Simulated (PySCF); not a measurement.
Gas-phase reaction: (H2SiO)3 + 3 SiH2 → 6 SiH + 3 H2O

Method: PySCF energies plus ideal-gas RRHO corrections (1 bar). † marks an energy on the PBE0/def2-TZVP geometry and frequencies; other levels use their own. 6-31G* has spherical d functions here. Open shells (unrestricted): SiH (multiplicity 2); the rest are closed-shell singlets. Spin-orbit splitting is ignored; it lowers the true energy and changes the entropy of SiH. (H2SiO)3: computed as isolated molecules; such fragments, hydroxides, amides, oligomers or adducts are transient or little studied in the gas.

ωB97X-V/def2-TZVP† gives ΔH°(298 K) = 1967 kJ.

Problem. What do HF/def2-TZVP†, ωB97M-V/def2-TZVP†, HF/6-31G* give?

Solution. HF/def2-TZVP†: 1675 kJ; ωB97M-V/def2-TZVP†: 1945 kJ; HF/6-31G*: 1649 kJ. For scale, ΔH°(298 K) is 1967 kJ at this level, 1945 kJ at ωB97M-V/def2-TZVP†, and runs from 1649 to 2373 kJ over the 18 levels computed.
